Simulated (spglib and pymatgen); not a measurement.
Space group P6₃/mmc (No. 194); a = 6.5472 Å, b = 6.5472 Å, c = 4.9232 Å, α = 90.00°, β = 90.00°, γ = 120.00°

| atom | site | symmetry | x | y | z |
|---|---|---|---|---|---|
| Tm | 2d | -6m2 | 0.6667 | 0.3333 | 0.2500 |
| Hg | 6h | mm2 | 0.1670 | 0.3341 | 0.2500 |

Question: Compute the powder pattern for Cu Kα radiation (λ = 1.54184 Å).

Answer: Simulated powder pattern, Cu Kα, λ = 1.54184 Å (kinematic, ideal powder, no thermal factors, no anomalous dispersion; the 30 strongest lines at most, above 1 %, up to 2θ = 90°):

```
2θ (°)  d (Å)  I/Imax (%)         hkl
------  -----  ----------  ----------
31.56   2.835          25  (2 0 -2 0)
36.50   2.462          22      (0002)
36.58   2.457         100  (2 0 -2 1)
49.01   1.859          15  (2 0 -2 2)
56.20   1.637          20  (2 2 -4 0)
65.75   1.420          19  (2 0 -2 3)
65.89   1.418         3.1  (4 0 -4 0)
68.89   1.363          22  (2 2 -4 2)
68.94   1.362          16  (4 0 -4 1)
77.56   1.231         2.6      (0004)
77.74   1.228         3.9  (4 0 -4 2)
86.13   1.129         3.1  (2 0 -2 4)
```

The structure is the DFT-relaxed one (GGA, GGA+U or r2SCAN) of Materials Project entry mp-865327. By spglib and pymatgen, symprec 0.01 Å.
